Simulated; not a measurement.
# Sensitivity of a calculation on CaCl2 (Pnnm, 6 atoms in the cell) to its settings

```xyz
6
Lattice="6.2034 0.0000 0.0000 0.0000 6.3551 0.0000 0.0000 0.0000 4.1073" Properties=species:S:1:pos:R:3 pbc="T T T"
Ca     3.1017     3.1776     2.0537
Ca     0.0000     0.0000     0.0000
Cl     4.8504     1.1143     2.0537
Cl     1.3530     5.2408     2.0537
Cl     1.7487     2.0632     0.0000
Cl     4.4547     4.2919     0.0000
```

Base run A: HSE06, default PAW files made with PBE run with an electronic-structure code, self-consistent single point.

Its settings: basis.ecutwfc = 420 eV; kpoints.mp_grid.grid = 4 3 5; hamiltonian.xc = hse06; hamiltonian.pseudopotentials = {kind: paw} (the program's default PAW files); scf.occupations.method = fixed.

The starting cell comes from a database of computed structures (which also holds hypothetical and non-ambient phases and stackings), without a prior relaxation at this level. Its lattice was rescaled by a random factor within 2.5 % of one. The program's pressure includes its estimate of the finite-basis (Pulay) stress.

ΔF is the free energy per atom less that of run A. A dash stands where there is no value to compare (another energy zero or no entropy term, no result, no spin, no clean gap, or a mesh too coarse for one). Total energies depend on the potentials, the functional and any Hubbard or dispersion term, so they are compared only between runs that share all of them.

Run A gave: pressure (GPa) 2.36; largest force (eV/Å) 0.071; gap on the mesh (eV) 7.000; k-points 18.

Runs:
- B: hamiltonian.xc: hse06 → pbesol [PBEsol]
- C: hamiltonian.xc: hse06 → pbe0 [PBE0]
- D: kpoints.mp_grid.shift: default → 0.5 0.5 0.5
- E: scf.convergence.dr2_threshold: default (1e-07 eV) → 1e-05 eV
- F: scf.mixing.preconditioner: default (the program chose none) → local_kerker
- G: scf.eigensolver.kind: default (the program chose davidson) → davidson
- H: scf.exx.singularity: default → gygi_baldereschi

Question: What does run B change against A?

Answer: The pressure goes from 2.36 to 0.77 GPa, the largest force goes from 0.071 to 0.032 eV/Å and the gap on the mesh goes from 7.000 to 5.310 eV.

Question: What does run C change against A?

Answer: The pressure moves little (2.36 to 2.30 GPa), the largest force moves little (0.071 to 0.069 eV/Å) and the gap on the mesh goes from 7.000 to 7.765 eV.

Question: What does run D change against A?

Answer: The free energy stays essentially unchanged (within 1 meV/atom), the pressure stays at 2.36 GPa, the largest force stays at 0.071 eV/Å and the gap on the mesh goes from 7.000 to 7.391 eV.

| run | ΔF (meV/atom) | pressure (GPa) | largest force (eV/Å) | gap on the mesh (eV) | k-points |
|---|---|---|---|---|---|
| A | 0.00 | 2.36 | 0.071 | 7.000 | 18 |
| B | – | 0.77 | 0.032 | 5.310 | 18 |
| C | – | 2.30 | 0.069 | 7.765 | 18 |
| D | -0.01 | 2.36 | 0.071 | 7.391 | 12 |
| E | 0.00 | 2.36 | 0.071 | 7.000 | 18 |
| F | 0.00 | 2.36 | 0.071 | 7.000 | 18 |
| G | 0.00 | 2.36 | 0.071 | 7.000 | 18 |
| H | – | 2.36 | 0.071 | 7.000 | 18 |

Keys are those of the program.
